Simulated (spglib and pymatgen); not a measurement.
Film: LiAl3, Pm-3m (No. 221), a = b = c = 3.9958 Å, α = β = γ = 90.00°.

Substrate: GaN, P6₃mc (No. 186), a = b = 3.1889 Å, c = 5.1924 Å, α = β = 90.00°, γ = 120.00°; face (001).

Problem. Find a small coincidence cell for low-index faces of LiAl3 on GaN (001), and its misfit.

Solution. This is not unique; one that fits is lattice matching after Zur and McGill, cells up to 250 Å², about 3 % in length and 1 % in angle, strain as put on the film; geometry alone, chemistry at the interface ignored.

```
film face  film meshes  substrate meshes  area (Å²)  side 1 (Å)  side 2 (Å)  angle (°)  strain 1 (%)  strain 2 (%)
---------  -----------  ----------------  ---------  ----------  ----------  ---------  ------------  ------------
(001)                5                 9       79.3        5.52       14.61       79.1          -2.3          +1.4
(110)                4                10       88.1        5.52       15.94       90.0          -2.3          -0.2
(111)                1                 3       26.4        5.52        5.52       60.0          -2.3          -2.3
(211)                5                22      193.8        5.52       35.08       90.0          -2.3          +1.4
```

GaN: Coordinates from mp-804 of the Materials Project (computed, not measured).

Structure: Materials Project mp-10890, relaxed with DFT. By spglib and pymatgen, symprec 0.01 Å.
